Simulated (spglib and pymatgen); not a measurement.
Space group Immm (No. 71); a = 3.9519 Å, b = 5.5653 Å, c = 19.7034 Å, α = β = γ = 90.00°

| atom | site | symmetry | x | y | z |
|---|---|---|---|---|---|
| Na | 4i | mm2 | 0.0000 | 0.0000 | 0.4005 |
| Na | 4i | mm2 | 0.0000 | 0.0000 | 0.2001 |
| Ag | 2a | mmm | 0.0000 | 0.0000 | 0.0000 |
| Cl | 4j | mm2 | 0.0000 | 0.5000 | 0.1996 |
| Cl | 4j | mm2 | 0.5000 | 0.0000 | 0.0998 |
| Cl | 2d | mmm | 0.0000 | 0.5000 | 0.0000 |

Task: Which reflections appear in the electron diffraction pattern down [1 -1 0]?

Result: one of each Friedel pair, out to 0.59 1/Å (kinematic intensities, thin crystal, no double diffraction; above 0.5 % of the strongest):

```json
[
 {"hkl": "002", "g (1/Å)": "0.102", "d (Å)": "9.852", "I (%)": "3.8"},
 {"hkl": "004", "g (1/Å)": "0.203", "d (Å)": "4.926", "I (%)": "4.0"},
 {"hkl": "006", "g (1/Å)": "0.305", "d (Å)": "3.284", "I (%)": "3.6"},
 {"hkl": "110", "g (1/Å)": "0.310", "d (Å)": "3.222", "I (%)": "2.7"},
 {"hkl": "112", "g (1/Å)": "0.327", "d (Å)": "3.063", "I (%)": "3.4"},
 {"hkl": "1 1 -2", "g (1/Å)": "0.327", "d (Å)": "3.063", "I (%)": "3.4"},
 {"hkl": "114", "g (1/Å)": "0.371", "d (Å)": "2.697", "I (%)": "3.3"},
 {"hkl": "1 1 -4", "g (1/Å)": "0.371", "d (Å)": "2.697", "I (%)": "3.3"},
 {"hkl": "008", "g (1/Å)": "0.406", "d (Å)": "2.463", "I (%)": "2.6"},
 {"hkl": "116", "g (1/Å)": "0.435", "d (Å)": "2.300", "I (%)": "2.5"},
 {"hkl": "1 1 -6", "g (1/Å)": "0.435", "d (Å)": "2.300", "I (%)": "2.5"},
 {"hkl": "0 0 10", "g (1/Å)": "0.508", "d (Å)": "1.970", "I (%)": "100"},
 {"hkl": "118", "g (1/Å)": "0.511", "d (Å)": "1.957", "I (%)": "2.2"},
 {"hkl": "1 1 -8", "g (1/Å)": "0.511", "d (Å)": "1.957", "I (%)": "2.2"},
 {"hkl": "1 1 10", "g (1/Å)": "0.595", "d (Å)": "1.681", "I (%)": "0.6"},
 {"hkl": "1 1 -10", "g (1/Å)": "0.595", "d (Å)": "1.681", "I (%)": "0.6"}
]
```

Coordinates from mp-1221198 of the Materials Project (computed, not measured). Analysis: spglib and pymatgen, 0.01 Å.
